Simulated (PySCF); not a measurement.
Gas-phase reaction: ZnI₂ + 2 Br₂ → ZnBr₂ + 2 IBr

Method: PySCF energies plus ideal-gas RRHO corrections (1 bar). † marks an energy on the PBE0/def2-TZVP geometry and frequencies; other levels use their own. CCSD(T) freezes the core. All species are closed-shell singlets. I: scalar-relativistic def2 core potential, no spin-orbit coupling. Br, Zn: all electrons, no relativistic terms. CCSD(T) isn't extrapolated to the basis-set limit; its ΔH°(298 K) is -103.5 kJ in def2-SVP and -212.7 kJ in def2-TZVPP. The harmonic model lacks anharmonicity and excited electronic states, which grow with temperature; levels with a mode under 35 cm⁻¹ are left out. Soft modes under 120 cm⁻¹ make the harmonic entropy rough for ZnI₂, ZnBr₂.

ΔH° and ΔS° at 298 K: CCSD(T)/def2-SVP† -103 kJ, 11 J/K; CCSD(T)/def2-TZVPP† -213 kJ, 11 J/K; PBE/def2-TZVP† -76 kJ, 11 J/K; PBE0/def2-SVP† -75 kJ, 11 J/K; PBE0/def2-TZVP -80 kJ, 11 J/K.

Task: With the heat capacities included, give log10 K (1 bar) at 600, 1000, 1200, 1400, 2500 K from CCSD(T)/def2-SVP†, CCSD(T)/def2-TZVPP†, PBE/def2-TZVP†, PBE0/def2-SVP†, PBE0/def2-TZVP.

Result: 
| T (K) | CCSD(T)/def2-SVP† | CCSD(T)/def2-TZVPP† | PBE/def2-TZVP† | PBE0/def2-SVP† | PBE0/def2-TZVP |
|---|---|---|---|---|---|
| 600 | 9.6 | 19.1 | 7.2 | 7.1 | 7.6 |
| 1000 | 6.0 | 11.7 | 4.5 | 4.5 | 4.8 |
| 1200 | 5.1 | 9.8 | 3.9 | 3.8 | 4.1 |
| 1400 | 4.4 | 8.5 | 3.4 | 3.4 | 3.6 |
| 2500 | 2.7 | 5.0 | 2.1 | 2.1 | 2.2 |
